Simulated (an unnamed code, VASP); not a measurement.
# TlBiO3 in two plane-wave programs, part 2 of 2

Wanted: the spread between two codes on one cell, functional and k mesh. The cell is generated by rule, not measured, and may not be a known phase. The cell is taken from a series of runs on this material, whose earlier steps may have relaxed, scaled, displaced or heated it; both programs get it as it stands.

VASP 6.6.1 and the unnamed code.

So far: Set-up; VASP: relaxation of cell and atoms, PBEsol.

The structure was built from a prototype and need not be the compound's stable phase.

## (3) the unnamed code: relaxation of cell and atoms, PBEsol

Level of this step: the unnamed code beside VASP: Kohn-Sham DFT, plane waves, PBEsol (unnamed code).

The unnamed code runs on its PAW soft_1 files.

The same cell, functional, mesh and smearing now go to the unnamed code, which takes its cutoff from its data sets.

The input, input.yaml:

```yaml
crystal:
  lattice:
    - [-3.0877997428, 4.455798676, 2.888780459]
    - [3.0877997428, -4.455798676, 2.888780459]
    - [3.0877997428, 4.455798676, -2.888780459]
  atoms:
    - { symbol: Tl, position: [0.8008896525, 0.0508896525, 0.75] }
    - { symbol: Tl, position: [0.1991103475, 0.9491103475, 0.25] }
    - { symbol: Bi, position: [0.5, 0.5, 0.0] }
    - { symbol: Bi, position: [0.0, 0.5, 0.5] }
    - { symbol: O, position: [0.564933944, 0.314933944, 0.25] }
    - { symbol: O, position: [0.435066056, 0.685066056, 0.75] }
    - { symbol: O, position: [0.8487006897, 0.0, 0.3487006897] }
    - { symbol: O, position: [0.1512993103, 0.0, 0.6512993103] }
    - { symbol: O, position: [0.1512993103, 0.5, 0.1512993103] }
    - { symbol: O, position: [0.8487006897, 0.5, 0.8487006897] }
kpoints:
  mp_grid: { grid: [8, 8, 8] }
hamiltonian:
  xc: pbesol
  pseudopotentials: { kind: paw, paw: { folder: soft_1 }, xc_functional: pbe }
scf:
  occupations: { method: methfessel_paxton, width: 0.2 }
output:
  forces: true
  stress: true
  eigenvalues: true
relax:
  adjacent_minimum: "off"
  f_tol: 0.001
  max_steps: 60
  cell: { stress_tol: 0.01 }
```

The run is started by

```sh
$ dft run input.yaml --threads 4 --pin off --max-ram 16384MiB --backend cpu --events-out ev --progress --plain --runs-dir out
```

Numbers of over 12 decimals in the logs are rounded to 6 here.

The program printed:

```text
Engine: dft, aarch64-unknown-linux-gnu
Pseudopotentials: kind: paw
Pseudopotential: Tl, paw, valence charge 13, recommended cutoff 420 eV (normal), soft_1/Tl.paw
Pseudopotential: Bi, paw, valence charge 15, recommended cutoff 420 eV (normal), soft_1/Bi.paw
Pseudopotential: O, paw, valence charge 6, recommended cutoff 420 eV (normal), soft_1/O.paw
Functional definition: PBEsol
  exchange = pbesol_x
  correlation = pbesol_c
Crystal: 10 atoms, lattice volume = 158.982 Å³
Basis set: ecut = 420 eV, 3117 PW (Γ), exchange–correlation on 90×90×90 points (8 copies of the dense FFT grid, shifted against one another)
Bands: 56, of which v1, the nominal top of the filled ones, is band 46 counted from 1 (45 counted from 0)
Symmetry: 8 space group operations
Space group: Imma (ITA 74), of the structure as read, at distance tolerance 5.4e-5 Å
k-points: 95 of 512
Non-local potential: Tl, projectors of the file, l = 0: 2, l = 1: 2, l = 2: 2, l = 3: 1
Non-local potential: Bi, projectors of the file, l = 0: 2, l = 1: 2, l = 2: 2, l = 3: 1
Non-local potential: O, projectors of the file, l = 0: 2, l = 1: 2, l = 2: 1
PAW form: soft (Blöchl's): semilocal exchange-correlation on the pseudo side does not see the compensation charge
PAW frozen core: Tl, regenerated for the run's functional, and the local potential with it (the file was generated under x = pbe(κ = 0.804, μ = 0.219515), c = pbe(β = 0.066725))
PAW frozen core: Bi, regenerated for the run's functional, and the local potential with it (the file was generated under x = pbe(κ = 0.804, μ = 0.219515), c = pbe(β = 0.066725))
PAW frozen core: O, regenerated for the run's functional, and the local potential with it (the file was generated under x = pbe(κ = 0.804, μ = 0.219515), c = pbe(β = 0.066725))
PAW one-centre angular grid: Tl, 590 points (default); XC on 64 Gauss nodes
PAW one-centre angular grid: Bi, 590 points (default); XC on 64 Gauss nodes
PAW one-centre angular grid: O, 110 points (default); XC on 64 Gauss nodes
Initial density: superposition of atomic densities (chi_scale 0.1, normalization cell, long waves kept (reshape's long-wave potential 0.03 eV rms))
Initial wavefunctions: pseudopotential atomic-orbital guess
Functional: x = pbesol(κ = 0.804, μ = 0.123457), c = pbesol(β = 0.046)
SCF iter   1: F=—  HF=-50443.552519 eV  |F-HF|=—  |Δ(HF+E_count)|=         —  Δρ=5.61e-2  dr2=4.04e0  ethr=3.10e-3  ⟨swp⟩=5.7  Hψ=21263  notcnv=0
preconditioner: auto → Kerker (q_TF=auto, 2.491 Å⁻¹)  [metal: Δε(μ)=0.027 eV  Ē_g=15.878 eV  σ=0.200 eV  W_gap=0.11  n_scr=46 (ndim 8)  ℏωp=28.2 eV  f_vac=0.000  D(μ)=2.24/eV (n_scr^D=14)]
SCF iter   2: F=—  HF=-50442.793797 eV  |F-HF|=—  |Δ(HF+E_count)|=   7.59e-1  S|Δr|=    0.00e0  Δρ=2.76e-2  dr2=1.36e0  ethr=3.10e-3  ⟨swp⟩=3.0  Hψ=9554  notcnv=0  defer=331
SCF iter   3: F=—  HF=-50442.441171 eV  |F-HF|=—  |Δ(HF+E_count)|=   3.53e-1  S|Δr|=    0.00e0  Δρ=6.70e-3  dr2=1.65e-1  ethr=1.48e-3  ⟨swp⟩=2.0  Hψ=8443  notcnv=0  defer=331
SCF iter   4: F=—  HF=-50442.410721 eV  |F-HF|=—  |Δ(HF+E_count)|=   3.04e-2  S|Δr|=    0.00e0  Δρ=2.03e-3  dr2=1.59e-2  ethr=1.80e-4  ⟨swp⟩=2.8  Hψ=8017  notcnv=0  defer=331
SCF iter   5: F=—  HF=-50442.410574 eV  |F-HF|=—  |Δ(HF+E_count)|=   1.48e-4  S|Δr|=    0.00e0  Δρ=5.31e-4  dr2=9.08e-4  ethr=1.73e-5  ⟨swp⟩=2.0  Hψ=6797  notcnv=0  defer=331
SCF iter   6: F=—  HF=-50442.410870 eV  |F-HF|=—  |Δ(HF+E_count)|=   2.96e-4  S|Δr|=    0.00e0  Δρ=1.82e-4  dr2=1.38e-4  ethr=9.87e-7  ⟨swp⟩=2.1  Hψ=6981  notcnv=0  defer=331
SCF iter   7: F=—  HF=-50442.410894 eV  |F-HF|=—  |Δ(HF+E_count)|=   2.42e-5  S|Δr|=    0.00e0  Δρ=6.44e-5  dr2=1.62e-5  ethr=1.50e-7  ⟨swp⟩=2.2  Hψ=7885  notcnv=0  defer=331
SCF iter   8: F=—  HF=-50442.410996 eV  |F-HF|=—  |Δ(HF+E_count)|=   1.02e-4  S|Δr|=    0.00e0  Δρ=2.20e-5  dr2=1.35e-6  ethr=1.76e-8  ⟨swp⟩=2.1  Hψ=8164  notcnv=0  defer=331
SCF iter   9: F=—  HF=-50442.410996 eV  |F-HF|=—  |Δ(HF+E_count)|=   1.04e-7  S|Δr|=    0.00e0  Δρ=6.46e-6  dr2=1.31e-7  ethr=1.46e-9  ⟨swp⟩=2.5  Hψ=9053  notcnv=0  defer=331
SCF iter  10: F=-50442.410996 eV  HF=-50442.410996 eV  |F-HF|=1.22e-9  |Δ(HF+E_count)|=   1.19e-8  S|Δr|=    0.00e0  Δρ=2.36e-6  dr2=1.68e-8  ethr=1.09e-10  ⟨swp⟩=10.3  Hψ=21857  notcnv=0
SCF 1 converged in 10 iterations: F = -50442.410996 eV  dr2 = 1.68e-8
  greatest PAW one-centre occupation: 0.992 electrons in one spin orbital (limit 2), on the Bi atom at site 2 (counted from 0), in its partial waves of l = 2
relax step   1: F+E_penalty+E_count = -50442.41099579 eV  Δ(F+E_penalty+E_count) = +0.000e0 eV  max|allowed force component| = 6.091e-4 eV/Å  Δτ_max = 0.0000 Å  P = +0.005 GPa  Ω = 158.982 Å³  (10 SCF iters, dr2 threshold 1.00e-7 eV, accepted)
[...]
relax step   4: F+E_penalty+E_count = -50442.41097310 eV  Δ(F+E_penalty+E_count) = -2.203e-5 eV  max|allowed force component| = 2.473e-4 eV/Å  Δτ_max = 0.0001 Å  P = -0.001 GPa  Ω = 158.996 Å³  energy of the carried Pulay correction = -2.602e-5 eV  (5 SCF iters, dr2 threshold 3.38e-10 eV, accepted)
[...]
relax step   5: F+E_penalty+E_count = -50442.41100393 eV  Δ(F+E_penalty+E_count) = -3.083e-5 eV  max|allowed force component| = 2.485e-4 eV/Å  Δτ_max = 0.0000 Å  P = -0.000 GPa  Ω = 158.996 Å³  stress off target by 1.78e-3 GPa  SCF on the basis re-selected at this cell (its energy is not comparable with the rows above)  (6 SCF iters)
basis re-selected at this cell: Δ(F+E_penalty+E_count) = -3.083e-5 eV, ΔP = +0.000 GPa vs the last step (what re-selecting the basis moved, of the pressure what is left beyond the Pulay correction that the steps carried, after the strain that the cell walked since its last selection, with what the two solves' SCF thresholds leave and, on support functions, any second-order correction that the steps lacked; it is no m [...]
SCF converged after 6 iterations
Stability not checked: this state was not tested for a lower state beside it, because cold or Methfessel-Paxton smearing, or corrected tetrahedra, fill the levels in a way that the test cannot read (fill_not_monotonic; see scf.lower_state_search)
Free energy (F): -50442.411004 eV
Harris-Foulkes:  -50442.411004 eV  (|F-HF|=1.46e-11)
Internal energy: -50442.413627 eV  (E = F + TS)
E sigma→0 (E₀):  -50442.411660 eV
Entropy (-TS):   0.002623 eV (0.262 meV/atom)
Fermi energy:    9.802060 eV
--- Per-component energies (eV) ---
  E_band       = -154.474973
  E_kinetic    = 2041.204565
  E_local      = -6013.904723  (includes V_loc(G=0)·N_el)
  E_nonlocal   = 1778.447495
  E_hartree    = 2210.029553
  E_xc         = -1086.265529
  E_vxc        = -1044.026580  (∫ρ·V_xc dr)
  E_paw        = -42040.859903  (= ΣΔE_a)
  E_vpaw       = -1336.259512  (= ΣTr[D̂ρ^β])
  E_aug_tail   = 0.004674  (compensation charges beyond the density's cutoff)
  E_ewald      = -7331.537739
  E_core_change = 0.467981  (= ΣΔE_core)
  E_smearing   = 0.002623  (= −TS)
  E_closure    = -0.000000  (closes the sum)
  Σ components = -50442.411004   (vs F -50442.411004, Δ=0.00e0)
--- Forces (eV/Å), atoms counted from 1 ---
  atom   1  Tl     0.00000000     0.00000000    -0.00012192
  atom   2  Tl     0.00000000    -0.00000000     0.00012192
  atom   3  Bi     0.00000000     0.00000000    -0.00000000
  atom   4  Bi     0.00000000    -0.00000000    -0.00000000
  atom   5  O      0.00000000     0.00000000    -0.00024852
  atom   6  O      0.00000000    -0.00000000     0.00024852
  atom   7  O      0.00000000     0.00014164     0.00000000
  atom   8  O      0.00000000    -0.00014164    -0.00000000
  atom   9  O     -0.00000000    -0.00014164     0.00000000
  atom  10  O     -0.00000000     0.00014164    -0.00000000
  max |Σ_I F_I| component: 3.47e-18 eV/Å
--- Stress (GPa, compression-positive) ---
       -0.000429      -0.000000       0.000000
       -0.000000       0.001613       0.000000
        0.000000       0.000000      -0.001778
  P = ⅓ Tr σ = -0.0002 GPa (-0.002 kbar)
--- Band table (eV; the first three rows and the last of 95) ---
  k-point 0: bands = [... 42 lower, 7.6426, 7.7621, 8.4807, 10.2774, 10.2963, 10.3917, 13.1340, 13.1958, ... 6 higher]
  k-point 1: bands = [... 42 lower, 7.6635, 7.6818, 8.4545, 10.1014, 10.2977, 10.5639, 13.1753, 13.3942, ... 6 higher]
  k-point 2: bands = [... 42 lower, 7.7566, 7.9052, 8.4201, 9.7584, 10.3623, 10.8245, 13.2413, 13.5266, ... 6 higher]
  k-point 94: bands = [... 42 lower, 7.7943, 8.4868, 8.7200, 9.2765, 9.4891, 11.5357, 11.6252, 12.6632, ... 6 higher]
--- Relaxed structure (4 steps of the walk, 4 accepted, 1 SCFs on fresh bases) ---
  F+E_penalty+E_count = -50442.41100393 eV   max|allowed force component| = 2.485e-4 eV/Å   (the final SCF, on the basis selected at the relaxed cell)
  cell:  # Å, volume = 158.9956 Å³
    - [-3.087830, 4.456865, 2.888299]
    - [3.087830, -4.456865, 2.888299]
    - [3.087830, 4.456865, -2.888299]
  atoms:
    - { symbol: Tl, position: [0.800886, 0.050886, 0.750000] }
    - { symbol: Tl, position: [0.199114, 0.949114, 0.250000] }
    - { symbol: Bi, position: [0.5, 0.5, 0] }
    - { symbol: Bi, position: [0, 0.5, 0.5] }
    - { symbol: O, position: [0.564989, 0.314989, 0.250000] }
    - { symbol: O, position: [0.435011, 0.685011, 0.750000] }
    - { symbol: O, position: [0.848725, -2.7755575615628914e-17, 0.348725] }
    - { symbol: O, position: [0.151275, 0.0, 0.651275] }
    - { symbol: O, position: [0.151275, 0.500000, 0.151275] }
    - { symbol: O, position: [0.848725, 0.5, 0.848725] }
```

Elapsed: 59 s, on 4 threads of Arm Neoverse V1, shared host; peak memory 0.97 GiB.

## (4) Differences

Known differences besides the potentials themselves: the cutoff is 420 eV in the unnamed code and 600 eV in VASP; the unnamed code makes its cores anew for this functional, VASP keeps those of its PBE data sets; the unnamed code adds a Pulay correction to the stress that steers its cell, VASP none. Total energies have different zeros and are not compared.

Compared:

```
                                         quantity  unnamed   VASP  difference
                                      volume (Å³)  159.00  159.00     +0.00 %
edge a after relaxation, in the typed setting (Å)   6.143   6.142     +0.03 %
```

## (5) Summary of results

- difference in edge a after relaxation, in the typed setting (relaxation of cell and atoms, PBEsol): 0.026 %

**Reading.** The difference in edge a after relaxation, in the typed setting is 0.026 % (relaxation of cell and atoms, PBEsol), within the 1.2 % picked in this series as the mark of a large difference, as far as the stopping tolerances let one tell. How closely two codes agree says nothing of how well the functional describes the real material.

[Lines on the potential files, build, host, timing and source positions are cut from VASP's logs without a mark.]

[Logs are printed without paths, hosts, clocks, repeated set-up lines and the standing remarks that a program may print on its own settings, such as how far it seeks lower states.]

[Hosts, paths, dates, database ids (printed as entryN), source tags and the programs' standing remarks are cut or masked in the printed files.]

[VASP runs that did not converge can be left out without a line of their own.]
